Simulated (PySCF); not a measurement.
Gas-phase reaction: InH₃ + 6 F ⇌ InF₃ + 3 HF

Method: PySCF energies plus ideal-gas RRHO corrections (1 bar). † marks an energy on the PBE0/def2-TZVP geometry and frequencies. CCSD(T) freezes the core. Open shells (unrestricted): F (multiplicity 2, electronic degeneracy 6); the rest are closed-shell singlets. Spin-orbit splitting is ignored; it lowers the true energy and changes the entropy of F. In: scalar-relativistic def2 core potential, no spin-orbit coupling. InH₃: computed as isolated molecules; such fragments, hydroxides, amides, oligomers or adducts are transient or little studied in the gas. CCSD(T) isn't extrapolated to the basis-set limit; its ΔH°(298 K) is -2002.0 kJ in def2-SVP and -2144.3 kJ in def2-TZVPP. The harmonic model lacks anharmonicity and excited electronic states, which grow with temperature; levels with a mode under 35 cm⁻¹ are left out.

ΔH° and ΔS° at 298 K: BLYP/def2-TZVP† -2213 kJ, -361 J/K; CCSD(T)/def2-SVP† -2002 kJ, -361 J/K; HF/def2-TZVP† -1391 kJ, -361 J/K; M06-2X/def2-TZVP† -2201 kJ, -361 J/K.

Q: With the heat capacities included, give log10 K (1 bar) at 500, 800, 1200, 1800, 2000 K from BLYP/def2-TZVP†, CCSD(T)/def2-SVP†, HF/def2-TZVP†, M06-2X/def2-TZVP†.

A: 
```json
[
 {"T (K)": "500", "BLYP/def2-TZVP†": "212.3", "CCSD(T)/def2-SVP†": "190.2", "HF/def2-TZVP†": "126.4", "M06-2X/def2-TZVP†": "211.0"},
 {"T (K)": "800", "BLYP/def2-TZVP†": "125.4", "CCSD(T)/def2-SVP†": "111.6", "HF/def2-TZVP†": "71.7", "M06-2X/def2-TZVP†": "124.6"},
 {"T (K)": "1200", "BLYP/def2-TZVP†": "76.9", "CCSD(T)/def2-SVP†": "67.7", "HF/def2-TZVP†": "41.1", "M06-2X/def2-TZVP†": "76.4"},
 {"T (K)": "1800", "BLYP/def2-TZVP†": "44.4", "CCSD(T)/def2-SVP†": "38.3", "HF/def2-TZVP†": "20.6", "M06-2X/def2-TZVP†": "44.1"},
 {"T (K)": "2000", "BLYP/def2-TZVP†": "37.9", "CCSD(T)/def2-SVP†": "32.4", "HF/def2-TZVP†": "16.4", "M06-2X/def2-TZVP†": "37.6"}
]
```
